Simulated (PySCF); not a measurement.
Gas-phase reaction: TiF4 + 4 NH3 ⇌ Ti(NH2)4 + 4 H + 2 F2

Method: PySCF energies plus ideal-gas RRHO corrections (1 bar). † marks an energy on the PBE0/def2-TZVP geometry and frequencies. Open shells (unrestricted): H (multiplicity 2); the rest are closed-shell singlets. B3LYP is the form with VWN-RPA correlation. Ti(NH2)4: computed as isolated molecules; such fragments, hydroxides, amides, oligomers or adducts are transient or little studied in the gas.

PBE0/def2-SVP† gives ΔH°(298 K) = 2273 kJ.

Task: What do ωB97M-V/def2-TZVP†, B3LYP/def2-TZVP†, BLYP/def2-TZVP† give?

Result: ωB97M-V/def2-TZVP†: 2326 kJ; B3LYP/def2-TZVP†: 2346 kJ; BLYP/def2-TZVP†: 2298 kJ. For scale, ΔH°(298 K) is 2273 kJ at this level, 2326 kJ at ωB97M-V/def2-TZVP†, and runs from 2225 to 2668 kJ over the 18 levels computed.
